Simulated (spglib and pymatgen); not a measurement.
# Ta(MnB₂)₂: one structure

```cif
data_B8Mn4Ta2
_chemical_formula_sum 'Ta2 Mn4 B8'
_space_group_name_H-M_alt 'Immm'
_space_group_IT_number 71
_space_group_name_Hall '-I 2 2'
_cell_length_a 3.02376
_cell_length_b 3.16503
_cell_length_c 12.93692
_cell_angle_alpha 90.000
_cell_angle_beta 90.000
_cell_angle_gamma 90.000
loop_
_space_group_symop_operation_xyz
  'x, y, z'
  '-x, -y, -z'
  '-x, -y, z'
  'x, y, -z'
  'x, -y, -z'
  '-x, y, z'
  '-x, y, -z'
  'x, -y, z'
  'x+1/2, y+1/2, z+1/2'
  '-x+1/2, -y+1/2, -z+1/2'
  '-x+1/2, -y+1/2, z+1/2'
  'x+1/2, y+1/2, -z+1/2'
  'x+1/2, -y+1/2, -z+1/2'
  '-x+1/2, y+1/2, z+1/2'
  '-x+1/2, y+1/2, -z+1/2'
  'x+1/2, -y+1/2, z+1/2'
loop_
_atom_site_label
_atom_site_type_symbol
_atom_site_symmetry_multiplicity
_atom_site_Wyckoff_symbol
_atom_site_fract_x
_atom_site_fract_y
_atom_site_fract_z
_atom_site_occupancy
Ta1 Ta 2 b 0.50000 0.00000 0.00000 1
Mn1 Mn 4 i 0.00000 0.00000 0.18772 1
B1 B 4 i 0.00000 0.00000 0.35497 1
B2 B 4 j 0.00000 0.50000 0.07113 1
```

Compute the powder pattern for Fe Kα radiation (λ = 1.93735 Å).

Simulated powder pattern, Fe Kα, λ = 1.93735 Å (kinematic, ideal powder, no thermal factors, no anomalous dispersion; the 30 strongest lines at most, above 1 %, up to 2θ = 90°):

| 2θ (°) | d (Å) | I/Imax (%) | hkl |
|---|---|---|---|
| 17.23 | 6.468 | 67 | (002) |
| 34.86 | 3.234 | 31 | (004) |
| 36.73 | 3.074 | 82 | (011) |
| 38.41 | 2.944 | 33 | (101) |
| 44.62 | 2.552 | 9.9 | (013) |
| 46.07 | 2.476 | 82 | (103) |
| 52.60 | 2.186 | 4.1 | (110) |
| 53.39 | 2.156 | 25 | (006) |
| 55.77 | 2.071 | 100 | (112) |
| 57.84 | 2.003 | 53 | (015) |
| 59.04 | 1.966 | 4.5 | (105) |
| 64.66 | 1.811 | 32 | (114) |
| 74.74 | 1.596 | 6.1 | (017) |
| 75.48 | 1.583 | 14 | (020) |
| 75.80 | 1.577 | 18 | (107) |
| 78.12 | 1.537 | 3.6 | (022) |
| 78.24 | 1.535 | 4.4 | (116) |
| 79.69 | 1.512 | 13 | (200) |
| 82.29 | 1.472 | 3.2 | (202) |
| 85.92 | 1.421 | 6.4 | (024) |
| 88.04 | 1.394 | 8.4 | (121) |

The structure is the DFT-relaxed one (GGA, GGA+U or r2SCAN) of Materials Project entry mp-1077930. (spglib and pymatgen; tolerance 0.01 Å.)
